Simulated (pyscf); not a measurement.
H₂Si=SiH₂ + digermane (H₃Ge–GeH₃) → :HSi–SiH₃ [singlet] + digermane (H₃Ge–GeH₃) (concerted two-bond exchange; singlet surface; H–Si, Ge–H broken, H–Si, Ge–H formed). PySCF, gas phase, ωB97X-D3(BJ)/def2-SVP geometries. Energies in kcal/mol from the separated reactants.

```tsv
level	barrier	reaction energy
ωB97X-D3(BJ)/def2-TZVP	19.5	+6.2
PBE/def2-TZVP	20.1	+8.8
r²SCAN/def2-TZVP	(withheld)	+10.4
B3LYP-D3(BJ)/def2-TZVP	(withheld)	(withheld)
PBE0-D3(BJ)/def2-TZVP	18.2	+7.9
ωB97M-D3(BJ)/def2-TZVP	21.2	+3.7
```

### Question
What belongs in the gaps?

### Answer

- r²SCAN/def2-TZVP, barrier: 22.3
- B3LYP-D3(BJ)/def2-TZVP, barrier: 21.0
- B3LYP-D3(BJ)/def2-TZVP, reaction energy: +6.1

The functionals in the table span 4.1 kcal/mol in this barrier, from PBE0-D3(BJ) to r²SCAN. On the product side the descent ends in an adduct with a H–Si, Ge–Si contact (not fully relaxed), 19.9 kcal/mol under the separated species and 33.2 kcal/mol under the saddle at ωB97X-D3(BJ)/def2-TZVP. What is counted as broken (H–Si) persists as a longer contact in the product adduct; parting that adduct is a step of its own. This is the saddle that the search found; another between the same sides may lie lower. Elements up to Kr have no core potential and no relativistic terms here.
